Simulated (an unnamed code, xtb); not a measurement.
PBE against B3LYP (VWN5) for AlH2(NMe3), multiplicity 2. Each level is taken at its own relaxed geometries (xtb for GFN2-xTB; the unnamed code for the rest; where no basis is named, def2-TZVP; DFT functionals carry a dispersion term only where D3 is named).

The structure compared is the lowest at B3LYP (VWN5) among those that both levels reach and that pass the checks made (modes over 15 cm⁻¹, clear bonding, no singlet with degenerate open orbitals and, where defined, T1 under 0.022 for singlets or 0.03 for open shells and <S²> within 0.1 of the pure value). Its geometry at PBE:

```xyz
16

Al     0.0246    -0.2959    -2.0904
H      1.5616    -0.8110    -2.1774
H     -0.2629     1.2513    -2.4890
C     -1.4239     0.4307     0.3719
N     -0.0808    -0.0714     0.0027
C      0.9549     0.9030     0.4193
C      0.1690    -1.3808     0.6472
H     -1.5021     0.5700     1.4643
H     -2.1825    -0.2895     0.0380
H     -1.6010     1.3877    -0.1348
H      1.9415     0.5276     0.1205
H      0.9322     1.0547     1.5136
H      0.7730     1.8586    -0.0879
H      0.1365    -1.2875     1.7468
H     -0.5948    -2.0968     0.3166
H      1.1548    -1.7509     0.3385
```
Charge 0, spin multiplicity 2.

```csv
quantity,GFN2-xTB,PBE,B3LYP (VWN5)
mean Al–H bond (Å),1.604,1.623,?
mean C–H bond (Å),1.091,1.100,?
mean N–Al bond (Å),2.153,2.108,?
mean N–C bond (Å),1.452,1.481,?
highest mode (cm⁻¹),3028,3079,?
harmonic zero-point energy (kcal/mol),81.79,82.57,?
```

Estimate the withheld B3LYP (VWN5) values from the levels shown.


- mean Al–H bond (Å), B3LYP (VWN5): 1.608
- mean C–H bond (Å), B3LYP (VWN5): 1.091
- mean N–Al bond (Å), B3LYP (VWN5): 2.111
- mean N–C bond (Å), B3LYP (VWN5): 1.480
- highest mode (cm⁻¹), B3LYP (VWN5): 3141
- harmonic zero-point energy (kcal/mol), B3LYP (VWN5): 84.99

PBE − B3LYP (VWN5): mean Al–H bond (Å) +0.015; mean C–H bond (Å) +0.009; mean N–Al bond (Å) -0.003; mean N–C bond (Å) +0.001; highest mode (cm⁻¹) -63; harmonic zero-point energy (kcal/mol) -2.42.

The ab initio and DFT runs are unrestricted. Only some starts were tried; other isomers or loose complexes may lie lower. Modes are matched by rank, not by symmetry. 

B3LYP (VWN5) is itself an approximate functional, so these are differences between two approximations. Differences are taken before rounding.
Like structures have the same bonds, angles within 12° and torsions within 30°; open shells and d-metal species must also agree within 0.045 Å and 12 % in the top mode, and such a diatomic may not be both longer by over 0.015 Å and stiffer by over 3 % at one level, to screen out the grossest mismatches of electronic state.
GFN2-xTB: This xTB method has no spin polarisation; the multiplicity only sets the occupations.
Bonds are judged by distance (1.2 times the sum of covalent radii, 1.32 for bridging hydrogen, 1.5 where pieces are held stiffly; atoms across a flat four-ring of two O, N, S or halogen bridges, and doubly bridged s-block atoms, are not joined).
